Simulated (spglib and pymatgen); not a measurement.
```
CELL_PARAMETERS angstrom
     -3.42986     3.42986     5.16863
      3.42986    -3.42986     5.16863
      3.42986     3.42986    -5.16863
ATOMIC_POSITIONS crystal
  Cs 0.50000 0.50000 0.00000
  Cs 0.25000 0.75000 0.50000
  Cs 0.75000 0.25000 0.50000
  Tl 0.00000 0.00000 0.00000
  F  0.68918 0.00000 0.68918
  F  0.31082 0.00000 0.31082
  F  0.00000 0.31082 0.31082
  F  0.00000 0.68918 0.68918
  F  0.77921 0.77921 0.00000
  F  0.22079 0.22079 0.00000
```

Write the same structure as an XYZ file.


```xyz
10
Lattice="-3.4299 3.4299 5.1686 3.4299 -3.4299 5.1686 3.4299 3.4299 -5.1686" Properties=species:S:1:pos:R:3 pbc="T T T"
Cs     0.0000     0.0000     5.1686
Cs     3.4299     0.0000     2.5843
Cs     0.0000     3.4299     2.5843
Tl     0.0000     0.0000     0.0000
F      0.0000     4.7276     0.0000
F      0.0000     2.1321     0.0000
F      2.1321     0.0000     0.0000
F      4.7276     0.0000     0.0000
F      0.0000     0.0000     8.0549
F      0.0000     0.0000     2.2824
```

The structure is the DFT-relaxed one (GGA, GGA+U or r2SCAN) of Materials Project entry mp-561827. Analysis: spglib and pymatgen, 0.01 Å.
